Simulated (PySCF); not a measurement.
Gas-phase reaction: 5 H3SiPH2 + Si ⇌ 5 PH2 + 3 Si2H5

Method: PySCF energies plus ideal-gas RRHO corrections (1 bar). † marks an energy on the PBE0/def2-TZVP geometry and frequencies; other levels use their own. MP2 and CCSD(T) freeze the core. 6-31G* has spherical d functions here. Open shells (unrestricted): Si (multiplicity 3, electronic degeneracy 9), PH2 (multiplicity 2), Si2H5 (multiplicity 2); the rest are closed-shell singlets. Spin-orbit splitting is ignored; it lowers the true energy and changes the entropy of Si. PH2, Si2H5: computed as isolated molecules; such fragments, hydroxides, amides, oligomers or adducts are transient or little studied in the gas. MP2 isn't extrapolated to the basis-set limit; its ΔH°(298 K) is 677.0 kJ in def2-SVP and 749.2 kJ in def2-TZVPP. CCSD(T) isn't extrapolated to the basis-set limit; its ΔH°(298 K) is 651.5 kJ in def2-SVP and 707.3 kJ in def2-TZVPP. The harmonic model lacks anharmonicity and excited electronic states, which grow with temperature; levels with a mode under 35 cm⁻¹ are left out. Internal rotation in H3SiPH2, Si2H5 is treated as a harmonic vibration of one conformer, which makes the entropy rough.

```csv
level,"ΔE electronic, kJ","ΔH°(298 K), kJ","ΔS°(298 K), J/K","ΔG°(1000 K), kJ"
BLYP/def2-TZVP†,691,645,372,274
CCSD(T)/def2-SVP†,698,651,372,281
CCSD(T)/def2-TZVPP†,754,707,372,337
HF/6-31G*,489,437,374,62
M06-2X/def2-TZVP†,751,704,372,333
MP2/def2-SVP†,724,677,372,306
r2SCAN/def2-TZVP†,694,647,372,277
ωB97X-V/def2-TZVP†,785,739,372,368
```
ΔH° is lowest at HF/6-31G* and highest at ωB97X-V/def2-TZVP†. No reference value is set beside these.
